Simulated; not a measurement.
Reaction: C2H4OS (2-sulfanylacetaldehyde, SMILES O=CCS) → CHO (SMILES [CH]=O, doublet) + CH3S (SMILES [CH2]S, doublet) (the C-C bond breaks)
Each species at its own B3LYP-D3(BJ)/def2-TZVP minimum, one conformer.

Total energies in hartree. Open shells are spin-unrestricted; no spin-orbit coupling. Correlated methods leave the cores frozen. No relativity.

```tsv
species	HF/cc-pV(T+d)Z	CCSD(T)/cc-pV(T+d)Z	HF/cc-pV(Q+d)Z	CCSD(T)/cc-pV(Q+d)Z	CCSD(T)/cc-pV(D+d)Z	CCSDT(Q)/cc-pV(D+d)Z
1: C2H4OS (2-sulfanylacetaldehyde, SMILES O=CCS)	-550.51841	-551.32140	-550.53332	-551.38650	-551.10465	-551.10735
2: CHO (SMILES [CH]=O, doublet)	-113.29288	-113.68392	-113.30180	-113.71777	-113.57564	-113.57742
3: CH3S (SMILES [CH2]S, doublet)	-437.13154	-437.50973	-437.13813	-437.53984	-437.40484	-437.40627
```

Problem. Work out the bond dissociation energy (electronic) in kcal/mol: take Hartree-Fock from cc-pV(Q+d)Z, extrapolate the CCSD(T) correlation energy as X^-3 (X = 3, 4), and add CCSDT(Q) - CCSD(T) in cc-pV(D+d)Z. 1 hartree = 627.51 kcal/mol.

Solution. 
Species 1: correlation (64·(-0.85318) - 27·(-0.80299))/37 = -0.88981; step -0.00270; E1 = -550.53332 + (-0.88981) + (-0.00270) = -551.42583
Species 2: correlation (64·(-0.41597) - 27·(-0.39104))/37 = -0.43416; step -0.00178; E2 = -113.30180 + (-0.43416) + (-0.00178) = -113.73774
Species 3: correlation (64·(-0.40171) - 27·(-0.37819))/37 = -0.41887; step -0.00143; E3 = -437.13813 + (-0.41887) + (-0.00143) = -437.55843
-1·E1 +1·E2 +1·E3 = 0.12966 hartree = 81.4 kcal/mol.
